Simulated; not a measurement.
Species: C3H4O2, SMILES `O=C/C=C\O` (charge 0, multiplicity 1).

### Question
Give a relaxed geometry from B3LYP-D3(BJ)/def2-TZVP.

### Answer
One answer among several that fit: the end point of this relaxation (other conformers can exist; outside a Z-matrix the atoms follow the SMILES, hydrogens last).
Bonds (Å): O1–C2 1.237, C2–C3 1.433, C2–H6 1.102, C3–C4 1.361, C3–H7 1.079, C4–O5 1.316, C4–H8 1.085, O5–H9 1.003. Bond angles (°): O1–C2–C3 123.5, O1–C2–H6 119.0, C3–C2–H6 117.5, C2–C3–C4 119.4, C2–C3–H7 120.4, C4–C3–H7 120.2, C3–C4–O5 123.9, C3–C4–H8 122.5, O5–C4–H8 113.7, C4–O5–H9 106.1.
